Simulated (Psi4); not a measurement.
C₄H₁₀Se, charge -1, doublet, at the geometry of the source list (a state made from the parent by changing its charge; the spin is typed, not shown lowest) (a gas-phase anion, which may not be bound at this level), with bond 13-5 at 3.0 times its length; HF/STO-3G (Psi4).

The Psi4 input:
```
memory 2 GB

molecule {
-1 2
  C     2.66870000   -0.13940000    0.08260000
  C     1.20790000    0.08130000   -0.25570000
  Se    0.03750000   -0.97100000    0.94600000
  C    -1.59560000    0.12600000    0.77100000
  C    -2.31960000   -0.07170000   -0.54390000
  H     2.86020000    0.11910000    1.12300000
  H     2.94580000   -1.18250000   -0.06950000
  H     3.29890000    0.48460000   -0.55320000
  H     0.92590000    1.12810000   -0.11700000
  H     0.99250000   -0.21770000   -1.28420000
  H    -1.28090000    1.16220000    0.90480000
  H    -2.22370000   -0.16480000    1.61550000
  H    -3.31050000   -3.16380000   -0.85800000
  H    -1.67410000    0.17150000   -1.38530000
  H    -3.19360000    0.57660000   -0.58540000
}

set basis sto-3g
set reference uhf
set stability_analysis follow
set scf_type pk

energy('scf')
print_variables()
```

What the program printed (banner, timings and long lists left out):

```
   => Loading Basis Set <=

    Name: STO-3G
    Role: ORBITAL
    Keyword: BASIS

         ---------------------------------------------------------
                                   SCF
               by Justin Turney, Rob Parrish, Andy Simmonett
                          and Daniel G. A. Smith
                              UHF Reference
         ---------------------------------------------------------

  ==> Geometry <==

    Molecular point group: c1
    Full point group: C1

    Geometry (in Angstrom), charge = -1, multiplicity = 2:

       Center              X                  Y                   Z               Mass
    ------------   -----------------  -----------------  -----------------  -----------------
         C            2.655155943729     0.431199486628    -0.461118183359    12.000000000000
         C            1.194355943729     0.651899486628    -0.799418183359    12.000000000000
         SE           0.023955943729    -0.400400513372     0.402281816641    79.916521800000
         C           -1.609144056271     0.696599486628     0.227281816641    12.000000000000
         C           -2.333144056271     0.498899486628    -1.087618183359    12.000000000000
         H            2.846655943729     0.689699486628     0.579281816641     1.007825032230
         H            2.932255943729    -0.611900513372    -0.613218183359     1.007825032230
         H            3.285355943729     1.055199486628    -1.096918183359     1.007825032230
         H            0.912355943729     1.698699486628    -0.660718183359     1.007825032230
         H            0.978955943729     0.352899486628    -1.827918183359     1.007825032230
         H           -1.294444056271     1.732799486628     0.361081816641     1.007825032230
         H           -2.237244056271     0.405799486628     1.071781816641     1.007825032230
         H           -3.324044056271    -2.593200513372    -1.401718183359     1.007825032230
         H           -1.687644056271     0.742099486628    -1.929018183359     1.007825032230
         H           -3.207144056271     1.147199486628    -1.129118183359     1.007825032230

  Running in c1 symmetry.

  Rotational constants: A =      0.17241  B =      0.05994  C =      0.05044 [cm^-1]
  Rotational constants: A =   5168.84998  B =   1797.10238  C =   1512.14115 [MHz]
  Nuclear repulsion =  351.245413944794734

  Charge       = -1
  Multiplicity = 2
  Electrons    = 69
  Nalpha       = 35
  Nbeta        = 34

  ==> Algorithm <==

  SCF Algorithm Type is PK.
  DIIS enabled.
  MOM disabled.
  Fractional occupation disabled.
  Guess Type is SAD.
  Energy threshold   = 1.00e-06
  Density threshold  = 1.00e-06
  Integral threshold = 1.00e-12

  ==> Primary Basis <==

  Basis Set: STO-3G
    Blend: STO-3G
    Number of shells: 30
    Number of basis functions: 48
    Number of Cartesian functions: 49
    Spherical Harmonics?: true
    Max angular momentum: 2

  ==> Integral Setup <==

  Using in-core PK algorithm.
   Calculation information:
      Number of atoms:                  15
      Number of AO shells:              30
      Number of primitives:             90
      Number of atomic orbitals:        49
      Number of basis functions:        48

      Integral cutoff                 1.00e-12
      Number of threads:                 1

  Performing in-core PK
  Using 1384152 doubles for integral storage.
  We computed 94295 shell quartets total.
  Whereas there are 108345 unique shell quartets.

  ==> DiskJK: Disk-Based J/K Matrices <==

    J tasked:                  Yes
    K tasked:                  Yes
    wK tasked:                  No
    Schwarz Cutoff:          1E-12

  Minimum eigenvalue in the overlap matrix is 2.1080282148E-01.
  Reciprocal condition number of the overlap matrix is 8.6258580579E-02.
    Using symmetric orthogonalization.

  ==> Pre-Iterations <==

  SCF Guess: Superposition of Atomic Densities via on-the-fly atomic UHF (no occupation information).

   -------------------------
    Irrep   Nso     Nmo
   -------------------------
     A         48      48
   -------------------------
    Total      48      48
   -------------------------

  ==> Iterations <==

                        Total Energy        Delta E     RMS |[F,P]|

   @UHF iter SAD: -2522.60169124006734   -2.52260e+03   0.00000e+00
   @UHF iter   1: -2528.31958289613476   -5.71789e+00   9.55167e-03 DIIS/ADIIS
   @UHF iter   2: -2528.52709844793617   -2.07516e-01   3.26386e-03 DIIS/ADIIS
   @UHF iter   3: -2528.55238755730443   -2.52891e-02   1.15431e-03 DIIS/ADIIS
   @UHF iter   4: -2528.56979976460707   -1.74122e-02   1.23046e-03 DIIS/ADIIS
   @UHF iter   5: -2528.56642190465254    3.37786e-03   1.20526e-03 DIIS/ADIIS
   @UHF iter   6: -2528.41230826863421    1.54114e-01   5.71972e-03 DIIS/ADIIS
   @UHF iter   7: -2528.42465177962731   -1.23435e-02   5.26306e-03 DIIS/ADIIS
   @UHF iter   8: -2528.45504979510861   -3.03980e-02   3.80916e-03 DIIS/ADIIS
   @UHF iter   9: -2528.52499120721359   -6.99414e-02   1.18649e-03 DIIS/ADIIS
   @UHF iter  10: -2528.47502979741512    4.99614e-02   2.98862e-03 DIIS/ADIIS
   @UHF iter  11: -2528.55528524646024   -8.02554e-02   1.03213e-03 DIIS/ADIIS
   @UHF iter  12: -2528.55941917462314   -4.13393e-03   1.09020e-03 DIIS/ADIIS
   @UHF iter  13: -2528.59189433302845   -3.24752e-02   1.22683e-03 DIIS/ADIIS
   @UHF iter  14: -2528.57937604832796    1.25183e-02   1.27514e-03 DIIS/ADIIS
   @UHF iter  15: -2528.57721119962480    2.16485e-03   1.28259e-03 DIIS/ADIIS
   @UHF iter  16: -2528.58394413715268   -6.73294e-03   1.24914e-03 DIIS/ADIIS
   @UHF iter  17: -2528.56806392185126    1.58802e-02   1.12251e-03 DIIS/ADIIS
   @UHF iter  18: -2528.56970834455069   -1.64442e-03   1.13725e-03 DIIS/ADIIS
   @UHF iter  19: -2528.51050767287006    5.92007e-02   9.31063e-04 DIIS/ADIIS
   @UHF iter  20: -2528.51063944182215   -1.31769e-04   8.10325e-04 DIIS/ADIIS
   @UHF iter  21: -2528.49657555210979    1.40639e-02   1.55756e-03 DIIS/ADIIS
[...]
   @UHF iter  47: -2528.51216704131957    2.24829e-03   6.04267e-04 DIIS/ADIIS
   @UHF iter  48: -2528.51108922071853    1.07782e-03   6.10602e-04 DIIS/ADIIS
   @UHF iter  49: -2528.51199137492313   -9.02154e-04   7.25205e-04 DIIS/ADIIS
   @UHF iter  50: -2528.50957493591204    2.41644e-03   7.29335e-04 DIIS/ADIIS
   @UHF iter  51: -2528.50610315109270    3.47178e-03   8.53306e-04 DIIS/ADIIS
   @UHF iter  52: -2528.49957341539721    6.52974e-03   1.23189e-03 DIIS/ADIIS
   @UHF iter  53: -2528.49418761865900    5.38580e-03   1.50117e-03 DIIS/ADIIS
   @UHF iter  54: -2528.49253716924022    1.65045e-03   1.30224e-03 DIIS/ADIIS
   @UHF iter  55: -2528.49643175179290   -3.89458e-03   9.21595e-04 DIIS/ADIIS
   @UHF iter  56: -2528.49673293063188   -3.01179e-04   8.78544e-04 DIIS/ADIIS
   @UHF iter  57: -2528.50292321725510   -6.19029e-03   4.46474e-04 DIIS/ADIIS
   @UHF iter  58: -2528.49949827399405    3.42494e-03   2.73113e-04 DIIS/ADIIS
   @UHF iter  59: -2528.49890280279533    5.95471e-04   3.65282e-04 DIIS/ADIIS
   @UHF iter  60: -2528.49909974734828   -1.96945e-04   1.91884e-04 DIIS/ADIIS
   @UHF iter  61: -2528.49894565511067    1.54092e-04   1.46053e-04 DIIS/ADIIS
   @UHF iter  62: -2528.49900065567408   -5.50006e-05   3.79079e-05 DIIS
   @UHF iter  63: -2528.49896575089633    3.49048e-05   4.17181e-05 DIIS
   @UHF iter  64: -2528.49893888865336    2.68622e-05   6.51265e-05 DIIS
   @UHF iter  65: -2528.49893693097556    1.95768e-06   5.73824e-05 DIIS
   @UHF iter  66: -2528.49894519907411   -8.26810e-06   1.73275e-05 DIIS
   @UHF iter  67: -2528.49895036001681   -5.16094e-06   1.64841e-05 DIIS
   @UHF iter  68: -2528.49895351885971   -3.15884e-06   1.33110e-05 DIIS
   @UHF iter  69: -2528.49895328896173    2.29898e-07   7.73519e-06 DIIS
   @UHF iter  70: -2528.49895466525595   -1.37629e-06   7.59994e-06 DIIS
   @UHF iter  71: -2528.49895632870675   -1.66345e-06   7.60062e-06 DIIS
   @UHF iter  72: -2528.49895015551192    6.17319e-06   7.62578e-06 DIIS
   @UHF iter  73: -2528.49893464095658    1.55146e-05   6.13697e-06 DIIS
   @UHF iter  74: -2528.49893633479360   -1.69384e-06   8.04646e-06 DIIS
   @UHF iter  75: -2528.49892322342066    1.31114e-05   7.70311e-06 DIIS
   @UHF iter  76: -2528.49892537363439   -2.15021e-06   6.25713e-06 DIIS
   @UHF iter  77: -2528.49892248204424    2.89159e-06   5.46808e-07 DIIS
   @UHF iter  78: -2528.49892248961760   -7.57336e-09   5.25633e-07 DIIS
  Energy and wave function converged.

    Negative totally symmetric eigenvalue detected: -0.008426
    Wavefunction unstable!
    Lowest UHF->UHF stability eigenvalues:
       A -0.008426

    Rotating orbitals by 0.5 * pi / 2 radians along unstable eigenvector.
    Running SCF again with the rotated orbitals.
   @UHF iter  79: -2528.37201964524411   -2.52837e+03   6.86359e-03 DIIS/ADIIS
   @UHF iter  80: -2528.46392392378448   -9.19043e-02   3.25969e-03 DIIS/ADIIS
   @UHF iter  81: -2528.48694980760956   -2.30259e-02   1.12024e-03 DIIS/ADIIS
   @UHF iter  82: -2528.50056448554369   -1.36147e-02   9.10698e-04 DIIS/ADIIS
   @UHF iter  83: -2528.51983820438727   -1.92737e-02   5.83199e-04 DIIS/ADIIS
   @UHF iter  84: -2528.52893519372856   -9.09699e-03   5.71552e-04 DIIS/ADIIS
   @UHF iter  85: -2528.52853247803978    4.02716e-04   5.67735e-04 DIIS/ADIIS
   @UHF iter  86: -2528.52460518928228    3.92729e-03   6.02157e-04 DIIS/ADIIS
   @UHF iter  87: -2528.51450854918176    1.00966e-02   7.66670e-04 DIIS/ADIIS
   @UHF iter  88: -2528.52960132603994   -1.50928e-02   8.74089e-04 DIIS/ADIIS
   @UHF iter  89: -2528.52306014693067    6.54118e-03   5.94138e-04 DIIS/ADIIS
   @UHF iter  90: -2528.52584792733751   -2.78778e-03   5.60766e-04 DIIS/ADIIS
   @UHF iter  91: -2528.52457294266014    1.27498e-03   7.30872e-04 DIIS/ADIIS
   @UHF iter  92: -2528.51916462590498    5.40832e-03   7.99758e-04 DIIS/ADIIS
   @UHF iter  93: -2528.51670119913297    2.46343e-03   8.74991e-04 DIIS/ADIIS
   @UHF iter  94: -2528.51448231288668    2.21889e-03   9.38145e-04 DIIS/ADIIS
   @UHF iter  95: -2528.51927590382275   -4.79359e-03   7.13804e-04 DIIS/ADIIS
   @UHF iter  96: -2528.51848049521504    7.95409e-04   7.87737e-04 DIIS/ADIIS
   @UHF iter  97: -2528.52059699277515   -2.11650e-03   7.87675e-04 DIIS/ADIIS
   @UHF iter  98: -2528.52177795801254   -1.18097e-03   7.92402e-04 DIIS/ADIIS
   @UHF iter  99: -2528.52470770950231   -2.92975e-03   6.80227e-04 DIIS/ADIIS
   @UHF iter 100: -2528.52390998202918    7.97727e-04   6.92278e-04 DIIS/ADIIS

PsiException: Could not converge SCF iterations in 100 iterations.

Traceback (most recent call last):
  File "psi4", line 375, in <module>
  File "<string>", line 38, in <module>
  File "site-packages/psi4/driver/driver.py", line 533, in energy
  File "site-packages/psi4/driver/procrouting/proc.py", line 2760, in run_scf
  File "site-packages/psi4/driver/procrouting/proc.py", line 2047, in scf_helper
  File "site-packages/psi4/driver/procrouting/scf_proc/scf_iterator.py", line 99, in scf_compute_energy
  File "site-packages/psi4/driver/procrouting/scf_proc/scf_iterator.py", line 674, in scf_finalize_energy
  File "site-packages/psi4/driver/procrouting/scf_proc/scf_iterator.py", line 609, in scf_iterate

psi4.driver.p4util.exceptions.SCFConvergenceError: Could not converge SCF iterations in 100 iterations.

Printing out the relevant lines from the Psithon --> Python processed input file:
    core.IO.set_default_namespace("")
    core.set_global_option("BASIS", "sto-3g")
    core.set_global_option("REFERENCE", "uhf")
    core.set_global_option("STABILITY_ANALYSIS", "follow")
    core.set_global_option("SCF_TYPE", "pk")
--> energy('scf')
    print_variables()

!-------------------------------------------------------!
!                                                       !
!  Could not converge SCF iterations in 100 iterations. !
!                                                       !
!-------------------------------------------------------!
```

Convergence was not reached.
